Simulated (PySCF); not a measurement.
Gas-phase reaction: 2 InF3 + 2 InCl2 ⇌ 4 InCl + 3 F2

Computed with PySCF (xtb for GFN2) and rigid-rotor harmonic-oscillator thermochemistry at 1 bar. † marks an energy on the PBE0/def2-TZVP geometry and frequencies; other levels use their own. CCSD(T) freezes the core. Open shells (unrestricted): InCl2 (multiplicity 2); the rest are closed-shell singlets. GFN2 has no spin-polarisation term. In: scalar-relativistic def2 core potential, no spin-orbit coupling. InCl2: computed as isolated molecules; such fragments, hydroxides, amides, oligomers or adducts are transient or little studied in the gas. CCSD(T) isn't extrapolated to the basis-set limit; its ΔH°(298 K) is 1400.1 kJ in def2-SVP and 1407.5 kJ in def2-TZVPP. The harmonic model lacks anharmonicity and excited electronic states, which grow with temperature; levels with a mode under 35 cm⁻¹ are left out. Soft modes under 120 cm⁻¹ make the harmonic entropy rough for InCl2.

```tsv
level	ΔE electronic, kJ	ΔH°(298 K), kJ	ΔS°(298 K), J/K	ΔG°(1600 K), kJ
CCSD(T)/def2-SVP†	1405	1400	351	867
GFN2-xTB	1027	1024	298	581
M06-2X/def2-TZVP†	1522	1518	351	985
PBE/def2-SVP	1262	1257	343	736
LDA/def2-TZVP†	1410	1405	351	872
```
ΔH° is lowest at GFN2-xTB and highest at M06-2X/def2-TZVP†. No reference value is set beside these.
